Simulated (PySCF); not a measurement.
Gas-phase reaction: 2 NH₂ ⇌ 2 NH + H₂

Computed with PySCF and rigid-rotor harmonic-oscillator thermochemistry at 1 bar. 'Table' is the NASA 1993 thermochemical table (part measured, part estimated). † marks an energy on the PBE0/def2-TZVP geometry and frequencies; other levels use their own. MP2 and CCSD(T) freeze the core. 6-31G* has spherical d functions here. Open shells (unrestricted): NH₂ (multiplicity 2), NH (multiplicity 3); the rest are closed-shell singlets. B3LYP is the form with VWN-RPA correlation. MP2 isn't extrapolated to the basis-set limit; its ΔH°(298 K) is 314.8 kJ in def2-SVP and 344.0 kJ in def2-TZVPP. CCSD(T) isn't extrapolated to the basis-set limit; its ΔH°(298 K) is 299.6 kJ in def2-SVP and 324.8 kJ in def2-TZVPP. The harmonic model lacks anharmonicity and excited electronic states, which grow with temperature; levels with a mode under 35 cm⁻¹ are left out. The table's entry may be an old estimate for NH₂, NH (not checked at source).

```tsv
level	ΔH°(298 K), kJ	minus table	ΔG°(2500 K), kJ
table	335.8	-	42.4
B3LYP/6-31G*	316.8	-19.0	19.5
BLYP/def2-TZVP†	341.6	5.8	44.7
CCSD(T)/def2-SVP†	299.6	-36.2	2.7
MP2/def2-SVP†	314.8	-21.0	17.9
PBE/def2-TZVP†	362.6	26.8	65.7
PBE0/def2-QZVP†	353.4	17.6	56.5
PBE0/def2-SVP†	343.7	7.9	46.8
r2SCAN/def2-TZVP†	343.8	8.0	46.9
```
